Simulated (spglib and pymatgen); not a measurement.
```yaml
crystal:
  lattice:
    - [-2.24125, 2.24125, 8.25742]
    - [2.24125, -2.24125, 8.25742]
    - [2.24125, 2.24125, -8.25742]
  atoms:
    - { symbol: Nd, position: [0.82426, 0.82426, 0.00000] }
    - { symbol: Nd, position: [0.17574, 0.17574, 0.00000] }
    - { symbol: Sc, position: [0.00000, 0.50000, 0.50000] }
    - { symbol: Sc, position: [0.50000, 0.00000, 0.50000] }
    - { symbol: Sb, position: [0.62600, 0.62600, 0.00000] }
    - { symbol: Sb, position: [0.37400, 0.37400, 0.00000] }
```

### Question
Give the reciprocal lattice vectors (with 2π) and the volume of the Brillouin zone.

### Answer
rows in 1/Å:
```
0.0000  1.4017  0.3805
1.4017  0.0000  0.3805
1.4017  1.4017  0.0000
```

Zone volume 1.495 Å⁻³.

### Question
How many irreducible k-points remain of a Γ-centred 8×8×8 mesh, with time reversal?

### Answer
59 of 512.

### Question
Give a standard band path and its points in this reciprocal basis.

### Answer
This is not unique; one that fits is the path of Hinuma et al. (seekpath, lattice type tI2): Γ–X, X–P, P–N, N–Γ, Γ–M, M–S, S_0–Γ, X–R, G–M.

| point | k1 | k2 | k3 |
|---|---|---|---|
| Γ | 0.0000 | 0.0000 | 0.0000 |
| X | 0.0000 | 0.0000 | 0.5000 |
| P | 0.2500 | 0.2500 | 0.2500 |
| N | 0.0000 | 0.5000 | 0.0000 |
| M | 0.5000 | 0.5000 | -0.5000 |
| S | 0.2684 | 0.7316 | -0.2684 |
| S_0 | -0.2684 | 0.2684 | 0.2684 |
| R | -0.0368 | 0.0368 | 0.5000 |
| G | 0.5000 | 0.5000 | -0.0368 |

The structure is the DFT-relaxed one (GGA, GGA+U or r2SCAN) of Materials Project entry mp-1077443. By spglib and pymatgen, symprec 0.01 Å.
